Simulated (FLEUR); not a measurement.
Worked example: self-consistent single point of Li2Se (Fm-3m, 3 atoms in the cell) in FLEUR.

Computed with FLEUR with PBE, all-electron FLAPW (FLEUR), scalar-relativistic valence.

The change in words: lattice scaled by 0.98. Reference geometry:
```
CELL_PARAMETERS angstrom
      0.00000     2.97605     2.97605
      2.97605     0.00000     2.97605
      2.97605     2.97605     0.00000
ATOMIC_POSITIONS crystal
  Li 0.75000 0.75000 0.75000
  Li 0.25000 0.25000 0.25000
  Se 0.00000 0.00000 0.00000
```

Reference input (self-consistent single point, DFT, PBE, all-electron FLAPW (FLEUR), scalar-relativistic valence): Kmax = 3.8 1/bohr; GmaxXC = 15.2 1/bohr; xcFunctional = pbe; jspins = 1; l_soc = F; mode = hist; fermiSmearingEnergy = 0.00036749 Htr; mesh (inpgen div1-3) = 7 7 7; inpgen gamma flag = false; Gmax = 15.2 1/bohr; numbands = 0; maxIterBroyd = 15. This run's input differs from it in these lines:

```diff
@@ -3,6 +3,6 @@
 &input film=f /
-0.0000000000 0.7071067812 0.7071067812
-0.7071067812 0.0000000000 0.7071067812
-0.7071067812 0.7071067812 0.0000000000
-7.9534097737
+-0.0000000000 0.7071067812 0.7071067812
+0.7071067812 -0.0000000000 0.7071067812
+0.7071067812 0.7071067812 -0.0000000000
+7.7943413110
 1.0 1.0 1.0
@@ -44,5 +44,5 @@
          <bravaisMatrix>
-            <row-1>    0.0000000000000000     5.6239099846456275     5.6239099846456275</row-1>
-            <row-2>    5.6239099846456275     0.0000000000000000     5.6239099846456275</row-2>
-            <row-3>    5.6239099846456275     5.6239099846456275     0.0000000000000000</row-3>
+            <row-1>    0.0000000000000000     5.5114315959953988     5.5114315959953988</row-1>
+            <row-2>    5.5114315959953988     0.0000000000000000     5.5114315959953988</row-2>
+            <row-3>    5.5114315959953988     5.5114315959953988     0.0000000000000000</row-3>
          </bravaisMatrix>
```

Output (repeated stretches shortened):

```
 Iteration:     1   Distance:       4.09890760 me/bohr^3
 Iteration:     2   Distance:       3.79267237 me/bohr^3
 Iteration:     3   Distance:       1.64481924 me/bohr^3
 Iteration:     4   Distance:       0.77492838 me/bohr^3
 Iteration:     5   Distance:       0.70043265 me/bohr^3
   [... 6 lines left out ...]
 Iteration:    12   Distance:       0.00020785 me/bohr^3
 Iteration:    13   Distance:       0.00032389 me/bohr^3
 Iteration:    14   Distance:       0.00002497 me/bohr^3
 Iteration:    15   Distance:       0.00000414 me/bohr^3
 Run finished successfully
 Stop message:
   Structural relaxation: Done

[file out, last iteration]
             iter=     16
[...]
          total density-effective poten   -3.9174115387E+03
          total charge density-energy d   -9.1909898653E+01
 Updated energy parameters for spin:           1
[...]
 fermi energy and band-weighting factors:

[...]
FERMIE:
          first approx. to ef    (T=0)  :   0.088832 htr   (energy of the highest occ. eigenvalue)
          number of occ. states  (T=0)  :        180
          first approx. to seigv (T=0)  : -16.336214 htr
          sum of weights of occ. states :   9.000000
          sum of semicore charge        :   0.000000 e
FERHIS:  Fermi-Energy by histogram:
          bandgap                     :   0.117581 htr
   [... lines left out ...]
          charge neutrality (T=0)     :   0.000000    (zero if the highest occ. eigenvalue is "entirely" occupied)
 Direct bandgap for spin            1 :   0.14201572104618643       Htr
 ---->    free energy=                     -2445.4172701283 htr
   [... lines left out ...]
      extrapolation for T->0
 ---->    total electron energy=           -2445.4172701283 htr
 ***** TOTAL FORCES ON ATOMS *****
 TOTAL FORCE FOR ATOM TYPE=  1  X= -2.756   Y= -2.756   Z= -2.756
                       FX_TOT= 0.000000 FY_TOT= 0.000000 FZ_TOT= 0.000000
 TOTAL FORCE FOR ATOM TYPE=  2  X=  0.000   Y=  0.000   Z=  0.000
                       FX_TOT= 0.000000 FY_TOT= 0.000000 FZ_TOT= 0.000000
 Structural relaxation: Done
```

The run converged in 15 iterations. FLEUR gives forces in its relaxation mode, with a further iteration, so its stop message speaks of a relaxation. Against the reference run the free energy rises by 11.1 meV/atom and the gap on the mesh goes from 3.236 to 3.200 eV.

The starting cell comes from a database of computed structures (which also holds hypothetical and non-ambient phases and stackings), without a prior relaxation at this level. For this run, on top of that: lattice scaled by 0.98. Values depend on the basis (sphere radii, cutoffs, local orbitals), which need not be converged.

Cost on one core of a shared machine: roughly 40 s.
